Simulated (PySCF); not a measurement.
Gas-phase reaction: GeCl₃ + ClO = GeCl₄ + O

Energies from PySCF, thermal terms from the rigid-rotor harmonic-oscillator model, ideal gas at 1 bar. † marks an energy on the PBE0/def2-TZVP geometry and frequencies. Open shells (unrestricted): GeCl₃ (multiplicity 2), ClO (multiplicity 2), O (multiplicity 3); the rest are closed-shell singlets. Spin-orbit splitting is ignored; it lowers the true energy and changes the entropy of ClO, O. Ge: all electrons, no relativistic terms. GeCl₃: computed as isolated molecules; such fragments, hydroxides, amides, oligomers or adducts are transient or little studied in the gas.

PBE0/def2-SVP† gives ΔH°(298 K) = -125 kJ.

Q: What do PBE0/def2-QZVP†, BLYP/def2-TZVP†, M06-2X/def2-TZVP† give?

A: PBE0/def2-QZVP†: -89 kJ; BLYP/def2-TZVP†: -22 kJ; M06-2X/def2-TZVP†: -116 kJ. For scale, ΔH°(298 K) is -125 kJ at this level, -109 kJ at ωB97M-V/def2-TZVP†, and runs from -125 to 261 kJ over the 14 levels computed.
